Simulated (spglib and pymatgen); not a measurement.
Space group Pnma (No. 62); a = 17.7883 Å, b = 3.9773 Å, c = 4.0749 Å, α = β = γ = 90.00°

| atom | site | symmetry | x | y | z |
|---|---|---|---|---|---|
| La | 4c | .m. | 0.1465 | 0.2500 | 0.7674 |
| As | 4c | .m. | 0.0025 | 0.2500 | 0.3033 |
| S | 4c | .m. | 0.1857 | 0.7500 | 0.2644 |

Q: What layers does a cut along (010) meet, and what is the surface unit cell?

A: Surface mesh 4.075 Å × 17.788 Å, angle 90.0°, area 72.49 Å². The stacking repeats (up to a lateral shift) every 3.977 Å. Layers (atoms within 0.1 Å grouped), per mesh:

```tsv
layer	height (Å)	atoms	gap to next (Å)
1	0.00	As2 La2 S2	1.99
2	1.99	As2 La2 S2	1.99
```

Structure: Materials Project mp-1103471, relaxed with DFT. By spglib and pymatgen, symprec 0.01 Å.
